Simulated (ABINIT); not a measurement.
What a tighter setting buys: ecut, K₃InP₂ (Ibam, 12 atoms in the cell)

Cell: a = 8.7771 Å, b = 8.7771 Å, c = 8.7771 Å, α = 128.83°, β = 70.46°, γ = 135.03°.

Method: PBEsol, PAW (JTH v2.0 PBE PAW, files made for PBE) (plane waves; ABINIT).

Base settings: pseudos = [K.GGA_PBE-JTH.xml, In.GGA_PBE-JTH.xml, P.GGA_PBE-JTH.xml]; ecut = 42 Ry; pawecutdg = 84 Ry; pawxcdev = 0; ixc = -116133; occopt = 1; ngkpt = 3 3 3; nshiftk = 1; shiftk = 0 0 0; potentials = JTH v2.0 PBE PAW.

Misses are taken against the tightest run, 48 Ry (pawecutdg: 84 Ry → 96 Ry), which need not be fully converged itself. The energy is the free energy per atom.

The count of work is k-points × plane waves × bands × iterations; it is no time, and leaves out set-up, grids and terms that scale otherwise. Core times come from one kind of shared machine and are given to one figure; runs under 30 s give none.

The starting cell comes from a database of computed structures (which also holds hypothetical and non-ambient phases and stackings), without a prior relaxation at this level. Its lattice was rescaled by a random factor within 2.5 % of one. The potentials were made for another functional than the one used.

The runs (ecut): 16.8 Ry (pawecutdg: 84 Ry → 33.6 Ry) | 20 Ry (pawecutdg: 84 Ry → 40 Ry) | 26 Ry (pawecutdg: 84 Ry → 52 Ry) | 30 Ry (pawecutdg: 84 Ry → 60 Ry) | 34 Ry (pawecutdg: 84 Ry → 68 Ry) | 38 Ry (pawecutdg: 84 Ry → 76 Ry) | 42 Ry | 48 Ry (pawecutdg: 84 Ry → 96 Ry).

Question: Which is the coarsest setting among those run that, with all tighter ones, holds the energy within 10 meV/atom of the reference, and what does it save?

Answer: 38 Ry (pawecutdg: 84 Ry → 76 Ry), off by 5.2 meV/atom; its saving against the reference is no more than about a factor of 2 in the count of work.

Question: What does the step from 20 Ry (pawecutdg: 84 Ry → 40 Ry) to 38 Ry (pawecutdg: 84 Ry → 76 Ry) buy?

Answer: It takes the miss in the energy from 460 to 5.2 meV/atom, for 3.1 times the count of work and roughly 3 times the time.

```csv
ecut,energy less reference (meV/atom),pressure less reference (GPa),count of work / reference,core time / reference (rough)
16.8 Ry (pawecutdg: 84 Ry → 33.6 Ry),1867.22,-46.07,0.15,0.2
20 Ry (pawecutdg: 84 Ry → 40 Ry),457.57,-14.66,0.24,0.3
26 Ry (pawecutdg: 84 Ry → 52 Ry),34.20,-0.79,0.49,0.6
30 Ry (pawecutdg: 84 Ry → 60 Ry),20.68,-0.09,0.46,0.5
34 Ry (pawecutdg: 84 Ry → 68 Ry),13.36,-0.22,0.60,0.6
38 Ry (pawecutdg: 84 Ry → 76 Ry),5.20,-0.16,0.73,0.8
42 Ry,1.20,-0.03,0.85,1.0
48 Ry (pawecutdg: 84 Ry → 96 Ry),0.00,0.00,1.0,1
```
